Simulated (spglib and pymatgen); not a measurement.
# Na2Cd11 structure problem

Space group Pm-3 (No. 200); a = b = c = 9.6216 Å, α = β = γ = 90.00°

| atom | site | symmetry | x | y | z |
|---|---|---|---|---|---|
| Na | 6f | mm2.. | 0.0000 | 0.5000 | 0.1980 |
| Cd | 1a | m-3. | 0.0000 | 0.0000 | 0.0000 |
| Cd | 12j | m.. | 0.0000 | 0.1565 | 0.2669 |
| Cd | 6h | mm2.. | 0.2677 | 0.5000 | 0.5000 |
| Cd | 6g | mm2.. | 0.0000 | 0.3409 | 0.5000 |
| Cd | 8i | .3. | 0.2814 | 0.2814 | 0.2814 |

Problem. List the strongest reflections for Cu Kα radiation (λ = 1.54184 Å).

Solution. Simulated powder pattern, Cu Kα, λ = 1.54184 Å (kinematic, ideal powder, no thermal factors, no anomalous dispersion; the 30 strongest lines at most, above 1 %, up to 2θ = 90°):

```
2θ (°)  I/Imax (%)          hkl
------  ----------  -----------
13.01           19        (110)
15.95          5.8        (111)
20.64           23  (201)+(210)
22.64          4.6        (211)
27.82          8.0  (300)+(221)
32.23           19        (222)
33.58           13  (302)+(320)
34.89           46  (321)+(312)
37.39           40        (400)
38.58          100  (322)+(401)
39.75           15  (411)+(330)
41.99           15  (402)+(420)
43.08          6.4  (421)+(412)
47.23          7.5  (500)+(403)
48.23          4.2  (413)+(510)
51.12          4.0  (502)+(432)
53.90          4.7        (440)
57.47          6.7  (600)+(442)
59.20           16  (532)+(611)
61.73           12  (540)+(443)
62.57          9.6  (514)+(541)
64.21          4.6        (622)
65.03          9.0  (542)+(603)
68.23           17  (632)+(623)
70.59          5.2  (604)+(640)
71.37          5.3  (720)+(641)
74.45          5.7  (722)+(544)
77.48          5.0  (643)+(605)
78.23           12  (723)+(651)
81.22          7.2  (554)+(741)
```

Coordinates from mp-1203422 of the Materials Project (computed, not measured). Worked out with spglib and pymatgen to 0.01 Å.
